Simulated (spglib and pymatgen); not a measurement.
Space group F-43m (No. 216); a = b = c = 7.152 Å, α = β = γ = 90.00°

```json
[
 {"atom": "Gd", "site": "4b", "symmetry": "-43m", "x": "0.5000", "y": "0.5000", "z": "0.5000"},
 {"atom": "Er", "site": "4c", "symmetry": "-43m", "x": "0.2500", "y": "0.2500", "z": "0.2500"},
 {"atom": "Co", "site": "16e", "symmetry": ".3m", "x": "0.8752", "y": "0.8752", "z": "0.8752"}
]
```

In the conventional cell, repeated periodically, the Er atom at (0.2500, 0.2500, 0.2500) of the first cell is replaced by Sc; no atom relaxes.

### Question
Give the symmetry of the changed crystal and its independent sites.

### Answer
Cubic, point group -43m (order 24, from 24), Pearson symbol cP24. Sites in one of the equivalent settings:

Space group P-43m (No. 215); a = b = c = 7.1521 Å, α = β = γ = 90.00°

```tsv
atom	site	symmetry	x	y	z
Gd	4e	.3m	0.2500	0.2500	0.2500
Sc	1a	-43m	0.0000	0.0000	0.0000
Co	12i	..m	0.1252	0.1252	0.6252
Er	3c	-42.m	0.0000	0.5000	0.5000
Co	4e	.3m	0.6252	0.6252	0.6252
```

Coordinates from mp-1224689 of the Materials Project (computed, not measured). Analysis: spglib and pymatgen, 0.01 Å.
